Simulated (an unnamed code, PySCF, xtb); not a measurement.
Diatomic BeF+, closed-shell singlet (lowest of 2S+1 = 1, 3 at CCSD(T)/def2-TZVPP on PBE0 minima; our sources give no spin for the ground state, which may be another).

Constants: fifth-degree fit in 1/R to seven points, most abundant isotopes. In def2 and cc sets the state is the lowest found near the PBE0 minimum, followed along R. The singlet is held restricted. HF and MP2 rows in def2 and cc sets belong to the determinant that coupled cluster picked by its CCSD energy.

Correlated levels freeze the cores. CBS: X⁻³ extrapolation of the correlation energy, Hartree–Fock from the larger set. Rows in 6-31G* carry no dispersion term and start afresh at each structure (6-31G* with six Cartesian d functions).

Run with the unnamed code; PySCF for 6-31G* rows; xtb for the GFN methods.

| level | r_e (Å) | ω_e (cm⁻¹) | ω_e x_e (cm⁻¹) |
|---|---|---|---|
| GFN1-xTB | 1.329 | 1400 | 14 |
| HF/6-31G* | 1.317 | 1516 | 8.0 |
| HF/def2-QZVPP | 1.303 | 1523 | 8.8 |
| MP2/aug-cc-pVTZ | 1.327 | 1431 | 8.8 |
| SCS-MP2/aug-cc-pV5Z | 1.320 | 1447 | 9.0 |
| CCSD/aug-cc-pV5Z | 1.315 | (withheld) | 8.9 |
| CCSD(T)/aug-cc-pVTZ | 1.324 | 1438 | 9.0 |
| CCSD(T)/CBS(aug-cc-pVQZ, aug-cc-pV5Z) | (withheld) | (withheld) | 9.0 |

Fill in the missing entries.


- CCSD(T)/CBS(aug-cc-pVQZ, aug-cc-pV5Z), r_e (Å): 1.319
- CCSD(T)/CBS(aug-cc-pVQZ, aug-cc-pV5Z), ω_e (cm⁻¹): 1452
- CCSD/aug-cc-pV5Z, ω_e (cm⁻¹): 1469
